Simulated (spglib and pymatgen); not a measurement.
# Sr: one structure

Space group Im-3m (No. 229); a = 4.8044 Å, b = 4.8044 Å, c = 4.8044 Å, α = 90.00°, β = 90.00°, γ = 90.00°

```json
[
 {"atom": "Sr", "site": "2a", "symmetry": "m-3m", "x": "0.0000", "y": "0.0000", "z": "0.0000"}
]
```

Q: Compute the powder pattern for Fe Kα radiation (λ = 1.93735 Å).

A: Simulated powder pattern, Fe Kα, λ = 1.93735 Å (kinematic, ideal powder, no thermal factors, no anomalous dispersion; the 30 strongest lines at most, above 1 %, up to 2θ = 90°):

| 2θ (°) | d (Å) | I/Imax (%) | hkl |
|---|---|---|---|
| 33.13 | 3.397 | 100 | (110) |
| 47.56 | 2.402 | 19 | (200) |
| 59.19 | 1.961 | 40 | (211) |
| 69.54 | 1.699 | 13 | (220) |
| 79.22 | 1.519 | 18 | (310) |
| 88.60 | 1.387 | 4.7 | (222) |

The structure is the DFT-relaxed one (GGA, GGA+U or r2SCAN) of Materials Project entry mp-95. Worked out with spglib and pymatgen to 0.01 Å.
